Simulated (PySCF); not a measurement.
A structure optimised at B3LYP-D3(BJ)/def2-SVP, used in a PySCF frequency run:

```
Si
H 1 1.4904
H 1 1.4909 2 108.80
C 1 1.8861 2 110.36 3 -121.62
H 4 1.1041 1 108.92 2 -59.52
H 4 1.1046 5 106.69 1 117.39
Si 4 1.8896 5 108.21 6 116.32
H 7 1.4921 4 110.15 5 -177.05
H 7 1.4921 8 108.55 4 120.64
H 7 1.4926 8 108.64 9 117.98
C 1 1.9075 2 108.33 3 117.51
H 11 1.1073 1 108.77 2 -177.90
F 11 1.4144 12 107.90 1 -116.37
Si 11 1.9043 12 108.69 13 -116.24
H 14 1.4892 11 109.77 12 61.13
H 14 1.4893 15 109.57 11 -120.42
H 14 1.4931 15 109.58 16 -119.88
```
Charge 0, spin multiplicity 1.

Problem. Write its SMILES and formula.

Solution. F[C@@H]([SiH3])[SiH2]C[SiH3], C2H11FSi3

Problem. What are its rotational constants (standard atomic weights)?

Solution. 3.4378, 0.72728, 0.62971 GHz
